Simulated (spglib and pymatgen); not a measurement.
This cell was written in a non-standard basis with a shifted origin.

```
Er2InAu2
1.0
   -1.18823     0.51430     3.45638
   -2.73082    -7.29082    -3.79534
    2.37960   -10.55565     2.38872
Au Er In
4 4 2
Cartesian
 -2.43228  -9.14618  -1.85746
 -1.81924 -11.86552  -1.24207
  0.47872  -8.87895   3.04492
  0.38018 -15.39758   0.03961
 -0.98716  -9.74040   0.69847
 -1.93361 -13.73650   0.96771
 -3.50614  -6.76090  -0.61086
 -0.53354  -3.98048  -0.00266
 -1.35446  -6.60329   2.07610
 -0.16466 -11.88112   3.27046
```

Question: What is the symmetry of this crystal? Give space group, standard cell and sites.

Answer: Tetragonal, point group 4/mmm, Pearson symbol tP10; the primitive cell holds 10 atoms. Sites, in one of the equivalent choices of origin:

Space group P4/mbm (No. 127); a = b = 7.835 Å, c = 3.691 Å, α = β = γ = 90.00°

| atom | site | symmetry | x | y | z |
|---|---|---|---|---|---|
| Er | 4h | m.2m | 0.1696 | 0.3304 | 0.5000 |
| In | 2a | 4/m.. | 0.0000 | 0.0000 | 0.0000 |
| Au | 4g | m.2m | 0.3712 | 0.1288 | 0.0000 |

Structure: Materials Project mp-1079059, relaxed with DFT. (spglib and pymatgen; tolerance 0.01 Å.)
